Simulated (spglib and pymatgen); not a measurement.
**Bi₂WO₆ in Aea2**

```cif
data_Bi8O24W4
_chemical_formula_sum 'Bi8 W4 O24'
_space_group_name_H-M_alt 'Aea2'
_space_group_IT_number 41
_space_group_name_Hall 'A 2 -2ab'
_cell_length_a 5.48711
_cell_length_b 16.55250
_cell_length_c 5.49339
_cell_angle_alpha 90.000
_cell_angle_beta 90.000
_cell_angle_gamma 90.000
loop_
_space_group_symop_operation_xyz
  'x, y, z'
  '-x, -y, z'
  '-x+1/2, y+1/2, z'
  'x+1/2, -y+1/2, z'
  'x, y+1/2, z+1/2'
  '-x, -y+1/2, z+1/2'
  '-x+1/2, y, z+1/2'
  'x+1/2, -y, z+1/2'
loop_
_atom_site_label
_atom_site_type_symbol
_atom_site_symmetry_multiplicity
_atom_site_Wyckoff_symbol
_atom_site_fract_x
_atom_site_fract_y
_atom_site_fract_z
_atom_site_occupancy
Bi1 Bi 8 b 0.47637 0.17333 0.03904 1
W1 W 4 a 0.00000 0.00000 0.00633 1
O1 O 8 b 0.41904 0.10764 0.43558 1
O2 O 8 b 0.25557 0.47840 0.21759 1
O3 O 8 b 0.23776 0.25054 0.25963 1
```

Q: How many optical modes are there at Γ, of which symmetry, and which show in IR and Raman spectra?

A: Point group mm2, 18 atoms in the primitive cell, 54 modes. Γ = 13A1 + 13A2 + 14B1 + 14B2. Acoustic: A1 + B1 + B2. IR active: 12A1 + 13B1 + 13B2. Raman active: 12A1 + 13A2 + 13B1 + 13B2. Silent: none. (Labels as in phonopy's character tables, standard setting.)

Structure: Materials Project mp-23329, relaxed with DFT. (spglib and pymatgen; tolerance 0.01 Å.)
